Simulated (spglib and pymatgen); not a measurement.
```cif
data_La2Ru8Sn12
_chemical_formula_sum 'La2 Sn12 Ru8'
_space_group_name_H-M_alt 'I-42m'
_space_group_IT_number 121
_space_group_name_Hall 'I -4 2'
_cell_length_a 6.93662
_cell_length_b 6.93662
_cell_length_c 9.81682
_cell_angle_alpha 90.000
_cell_angle_beta 90.000
_cell_angle_gamma 90.000
loop_
_atom_site_label
_atom_site_type_symbol
_atom_site_symmetry_multiplicity
_atom_site_Wyckoff_symbol
_atom_site_fract_x
_atom_site_fract_y
_atom_site_fract_z
_atom_site_occupancy
La1 La 2 a 0.00000 0.00000 0.00000 1
Sn1 Sn 8 i 0.32180 0.32180 0.20329 1
Sn2 Sn 4 c 0.00000 0.50000 0.00000 1
Ru1 Ru 8 i 0.17074 0.17074 0.42037 1
```

Question: Do the factor-group analysis of the Γ-point phonons.

Answer: Point group -42m, 11 atoms in the primitive cell, 33 modes. Γ = 4A1 + 3A2 + 2B1 + 6B2 + 9E. Acoustic: B2 + E. IR active: 5B2 + 8E. Raman active: 4A1 + 2B1 + 5B2 + 8E. Silent: 3A2. (Labels as in phonopy's character tables, standard setting.)

The structure is the DFT-relaxed one (GGA, GGA+U or r2SCAN) of Materials Project entry mp-1206665. Analysis: spglib and pymatgen, 0.01 Å.
